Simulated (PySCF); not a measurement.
Precursor series Nb F-OH. All species are isolated molecules in the gas phase. One relaxed conformer stands for each flexible species; it need not be the lowest. In the def2 sets, heavy atoms carry core potentials. All members: neutral, multiplicity 1. Level: TPSSh-D3(BJ)/def2-TZVP // r2SCAN-D4/def2-SVP (PySCF), beside PBE-D3(BJ)/def2-TZVP // r2SCAN-D4/def2-SVP (PySCF) at the same geometries.  Orbital energies are measured against the vacuum level.

```tsv
species	LUMO, PBE (eV)	LUMO, TPSSh-D3(BJ) (eV)
[Nb(F)5]	-4.20	-3.90
[Nb(F)4(OH)]	-3.54	-3.22
[Nb(F)3(OH)2]	-3.27	-2.93
[Nb(F)2(OH)3]	-2.67	-2.32
[Nb(F)(OH)4]	-2.63	withheld
[Nb(OH)5]	-2.41	-2.03
```

### Question
Fit y = a + b·x, y being the LUMO at the first level, to the 5 complete rows by least squares, with x = the PBE value in eV. Give a, b and the rms residual, and predict the withheld value.

### Answer
Means of the 5 rows: x̄ = -3.218, ȳ = -2.88 eV. Σ(x − x̄)² = 2.0239 and Σ(x − x̄)(y − ȳ) = 2.1074, so b = 1.041 and a = ȳ − b·x̄ = 0.470 eV. The rms residual is 0.007 eV. At x = -2.63 the line gives -2.27 eV. The run for [Nb(F)(OH)4] gave -2.26 eV, so the line is off by 0.01 eV, within twice the rms residual.

Codes: PySCF.
